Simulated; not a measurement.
## NaVF3: electronic free energy of the static lattice less the lowest against volume, fitted and tested on a withheld row

System: NaVF3, 2 Na, 2 V and 6 F in the cell, space group Pm-3m. From the study “NaVF3: exchange against strain, a fit and a prediction”.

Method: PBEsol with U = 3.2 eV on V d; plane-wave spin-polarised DFT, collinear, PAW, exchange couplings from one run's states; PAW set soft_1. Settings shared by all rows: cutoff 420 eV, 4×8×8 k-mesh, Fermi-Dirac occupations, smearing width 0.05 eV, search for lower states off, 4×8×8 mesh for the sums, bands up to c86, PAW set soft 1, starting moments 0 0 2.2 -2.2 0 0 0 0 0 0 μB.

Each row is one run; the cell is scaled evenly and the fractional positions agree within 0.0002.

Results; the value marked ? is withheld (times on 4 threads of Arm Neoverse V2, shared host):

| volume (Å³/atom) | electronic free energy of the static lattice less the lowest (meV/atom) | time |
| --- | --- | --- |
| 12.811 | ? | 2.8 min |
| 13.628 | 0.00 | 2.7 min |
| 14.05 | 2.47 | 2.4 min |
| 14.48 | 10.23 | 3.3 min |
| 14.919 | 22.77 | 2.5 min |
| 15.366 | 39.56 | 3.1 min |
| 16.288 | 84.09 | 3.5 min |

**Question.** What electronic free energy of the static lattice less the lowest should the row at volume = 12.811 Å³/atom hold? Fit a suitable law to the other rows.

**Law.** Energy against volume follows the Birch–Murnaghan form, which is a polynomial in the Eulerian strain: third order, a cubic in t = (V/14.48)^(−2/3) − 1. In symbols, E = c0 + c1 t + c2 t² + c3 t³, with electronic free energy of the static lattice less the lowest in meV/atom.

**Fit.** Least squares on 6 rows gives c0 = 10.2353, c1 = -512.337, c2 = 6328.86 and c3 = 1902.56.

| volume (Å³/atom) | t | computed | fit | computed − fit |
| --- | --- | --- | --- | --- |
| 13.628 | 0.041256 | 0.00 | 0.004 | -0.004 |
| 14.05 | 0.020301 | 2.47 | 2.459 | 0.011 |
| 14.48 | 0 | 10.23 | 10.235 | -0.005 |
| 14.919 | -0.019715 | 22.77 | 22.781 | -0.011 |
| 15.366 | -0.038819 | 39.56 | 39.550 | 0.010 |
| 16.288 | -0.075443 | 84.09 | 84.092 | -0.002 |

The slope vanishes at t = 0.03976, so the minimum lies at V = 14.48 × (1 + t)^(−3/2) = 13.66 Å³/atom. There B = V d²E/dV² = (4/9)(1 + t)² (d²E/dt²) / V = 73.9 GPa.

**Prediction.** At volume = 12.811 Å³/atom, t = 0.085068, so the law predicts 13.622 meV/atom. The computed value is 13.60 meV/atom, 0.022 below the prediction. The row lies beyond the fitted rows, so this is an extrapolation. The miss is 2.7 times the rms residual of the fit, 0.008.

[Hosts, paths, dates, database ids (printed as entryN), source tags and the programs' standing remarks are cut or masked in the printed files.]

[Where a cell is said to come from a database of computed structures, the database is the Materials Project.]
